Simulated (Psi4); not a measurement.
A dimer, BCl3 ··· Na+ (SMILES ClB(Cl)Cl and [Na+]) (charge +1); the first 4 atoms form monomer A.

```
5

Cl    -0.8905    -1.5009    -0.0007
B      0.0001     0.0000     0.0001
Cl    -0.8548     1.5215    -0.0004
Cl     1.7452    -0.0206     0.0011
Na    -3.7689     0.0447    -0.0025
```

Problem. What interaction energy does Psi4 with SAPT0/jun-cc-pVDZ, all electrons correlated give, and which attractive term is the largest?

Solution. Total -35.30 kJ/mol: electrostatics -11.38, exchange 4.18, induction -27.87, dispersion -0.23. The most attractive term is induction.
